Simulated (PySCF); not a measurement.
Gas-phase reaction: 3 CH3CCl3 + C3H6 (propylene) ⇌ 6 CHCl + 3 CH3Cl

Computed with PySCF and rigid-rotor harmonic-oscillator thermochemistry at 1 bar. † marks an energy on the PBE0/def2-TZVP geometry and frequencies; other levels use their own. CCSD(T) freezes the core. All species are closed-shell singlets. CCSD(T) isn't extrapolated to the basis-set limit. Warning, large T1 diagnostic: CHCl (CCSD(T)/def2-TZVPP†).

PBE0/def2-TZVP gives ΔH°(298 K) = 2140 kJ.

Problem. What do ωB97M-V/def2-TZVP†, CCSD(T)/def2-TZVPP†, PBE/def2-SVP give?

Solution. ωB97M-V/def2-TZVP†: 2081 kJ; CCSD(T)/def2-TZVPP†: 2045 kJ; PBE/def2-SVP: 2227 kJ. For scale, ΔH°(298 K) is 2140 kJ at this level, 2081 kJ at ωB97M-V/def2-TZVP†, and runs from 1776 to 2441 kJ over the 20 levels computed († marks an energy on the PBE0/def2-TZVP geometry).
